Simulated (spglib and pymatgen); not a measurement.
Space group P4/mnc (No. 128); a = b = 10.625 Å, c = 5.516 Å, α = β = γ = 90.00°

```csv
atom,site,symmetry,x,y,z
Lu,8h,m..,0.2370,0.0719,0.0000
Si,8g,..2,0.1740,0.3260,0.2500
Si,8h,m..,0.4749,0.1806,0.0000
Si,4e,4..,0.0000,0.0000,0.2440
Ru,8h,m..,0.3564,0.3747,0.0000
Ru,4d,2.22,0.0000,0.5000,0.2500
```

### Question
List the spots of the zero-order Laue zone for the beam along [100].

### Answer
one of each Friedel pair, out to 0.61 1/Å (kinematic intensities, thin crystal, no double diffraction; above 0.5 % of the strongest):

```csv
hkl,g (1/Å),d (Å),I (%)
020,0.188,5.312,1.6
011,0.204,4.896,1.4
0 1 -1,0.204,4.896,1.4
031,0.336,2.980,2.8
0 3 -1,0.336,2.980,2.8
002,0.363,2.758,54
040,0.376,2.656,1.3
022,0.409,2.448,11
0 2 -2,0.409,2.448,11
051,0.504,1.983,1.7
0 5 -1,0.504,1.983,1.7
042,0.523,1.913,12
0 4 -2,0.523,1.913,12
060,0.565,1.771,4.8
033,0.613,1.632,1.6
0 3 -3,0.613,1.632,1.6
```

Coordinates from mp-669402 of the Materials Project (computed, not measured). Worked out with spglib and pymatgen to 0.01 Å.
